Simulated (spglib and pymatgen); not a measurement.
# LuSnPt structure problem

This cell was written in a non-standard basis with a shifted origin.

```
CELL_PARAMETERS angstrom
     -0.88318    -4.67052     6.90216
      6.88213     0.67857    -2.62308
     -5.72317     0.85871     6.06148
ATOMIC_POSITIONS crystal
  Lu 0.21706 0.31241 0.18999
  Lu 0.81327 0.11999 0.59378
  Lu 0.62085 0.71620 0.78620
  Pt 0.21706 0.71620 0.18999
  Pt 0.88373 0.88286 0.02332
  Pt 0.55039 0.54953 0.35665
  Sn 0.95543 0.21620 0.95162
  Sn 0.47869 0.95457 0.42836
  Sn 0.21706 0.47783 0.68999
```

Reduce this cell to its standard setting and name the space group.

Hexagonal, point group -6m2, Pearson symbol hP9; the primitive cell holds 9 atoms. Sites, in one of the equivalent choices of origin:

Space group P-62m (No. 189); a = b = 7.396 Å, c = 3.941 Å, α = β = 90.00°, γ = 120.00°

```json
[
 {"atom": "Lu", "site": "3g", "symmetry": "m2m", "x": "0.4038", "y": "0.4038", "z": "0.5000"},
 {"atom": "Sn", "site": "3f", "symmetry": "m2m", "x": "0.0000", "y": "0.2616", "z": "0.0000"},
 {"atom": "Pt", "site": "2c", "symmetry": "-6..", "x": "0.3333", "y": "0.6667", "z": "0.0000"},
 {"atom": "Pt", "site": "1b", "symmetry": "-62m", "x": "0.0000", "y": "0.0000", "z": "0.5000"}
]
```

The structure is the DFT-relaxed one (GGA, GGA+U or r2SCAN) of Materials Project entry mp-1079727. Worked out with spglib and pymatgen to 0.01 Å.
